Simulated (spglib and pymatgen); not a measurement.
Simulated powder pattern, Co Kα, λ = 1.79026 Å (kinematic, ideal powder, no thermal factors, no anomalous dispersion; the 14 strongest lines at most, above 1 %, up to 2θ = 90°):

| 2θ (°) | I/Imax (%) |
|---|---|
| 15.33 | 29 |
| 26.71 | 24 |
| 30.72 | 15 |
| 34.50 | 18 |
| 34.65 | 100 |
| 44.16 | 44 |
| 52.36 | 12 |
| 55.03 | 30 |
| 57.18 | 24 |
| 64.35 | 11 |
| 66.68 | 15 |
| 73.11 | 10 |
| 83.38 | 8.5 |
| 89.31 | 17 |

Q: Which structure gives this pattern?
A) CsGeBr3, R3m, hexagonal axes (No. 160), a = b = 7.9386 Å, c = 10.0049 Å, α = β = 90.00°, γ = 120.00°
B) CsLiBr2, P4/nmm, origin choice 1 (No. 129), a = b = 5.1812 Å, c = 9.9301 Å, α = β = γ = 90.00°
C) CsCdBr3, P6₃/mmc (No. 194), a = b = 7.7505 Å, c = 6.7592 Å, α = β = 90.00°, γ = 120.00°
D) CsSnBr3, Pm-3m (No. 221), a = b = c = 5.8390 Å, α = β = γ = 90.00°

A: C, CsCdBr3, P6₃/mmc (No. 194), a = b = 7.7505 Å, c = 6.7592 Å, α = β = 90.00°, γ = 120.00°

Other candidates: CsSnBr3, DFT-relaxed, Materials Project mp-27214; CsGeBr3, DFT-relaxed, Materials Project mp-1068340; CsLiBr2, DFT-relaxed, Materials Project mp-23057.

Structure: Materials Project mp-541899, relaxed with DFT. (spglib and pymatgen; tolerance 0.01 Å.)
